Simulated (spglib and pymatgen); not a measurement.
Simulated powder pattern, Cu Kα, λ = 1.54184 Å (kinematic, ideal powder, no thermal factors, no anomalous dispersion; the 14 strongest lines at most, above 1 %, up to 2θ = 90°):

```json
[
 {"2θ (°)": "28.11", "I/Imax (%)": "24"},
 {"2θ (°)": "31.36", "I/Imax (%)": "24"},
 {"2θ (°)": "32.27", "I/Imax (%)": "100"},
 {"2θ (°)": "42.61", "I/Imax (%)": "16"},
 {"2θ (°)": "49.75", "I/Imax (%)": "20"},
 {"2θ (°)": "56.40", "I/Imax (%)": "21"},
 {"2θ (°)": "60.00", "I/Imax (%)": "23"},
 {"2θ (°)": "60.56", "I/Imax (%)": "17"},
 {"2θ (°)": "67.54", "I/Imax (%)": "4.0"},
 {"2θ (°)": "72.68", "I/Imax (%)": "3.2"},
 {"2θ (°)": "78.50", "I/Imax (%)": "7.9"},
 {"2θ (°)": "82.09", "I/Imax (%)": "14"},
 {"2θ (°)": "86.46", "I/Imax (%)": "8.4"},
 {"2θ (°)": "88.39", "I/Imax (%)": "4.0"}
]
```

Task: Pick the candidate that matches the pattern.
A. SmLu3, P6₃/mmc (No. 194), a = b = 7.1430 Å, c = 5.5293 Å, α = β = 90.00°, γ = 120.00°
B. Sm3Lu, P6₃/mmc (No. 194), a = b = 7.3302 Å, c = 5.7054 Å, α = β = 90.00°, γ = 120.00°
C. SmBi3, I4/mmm (No. 139), a = b = 4.6522 Å, c = 11.3125 Å, α = β = γ = 90.00°
D. PmSm3, Pm-3m (No. 221), a = b = c = 5.1403 Å, α = β = γ = 90.00°

Result: B, Sm3Lu, P6₃/mmc (No. 194), a = b = 7.3302 Å, c = 5.7054 Å, α = β = 90.00°, γ = 120.00°

Other candidates: SmBi3, DFT-relaxed, Materials Project mp-972658; SmLu3, DFT-relaxed, Materials Project mp-972549; PmSm3, DFT-relaxed, Materials Project mp-1186640.

The structure is the DFT-relaxed one (GGA, GGA+U or r2SCAN) of Materials Project entry mp-1187028. (spglib and pymatgen; tolerance 0.01 Å.)
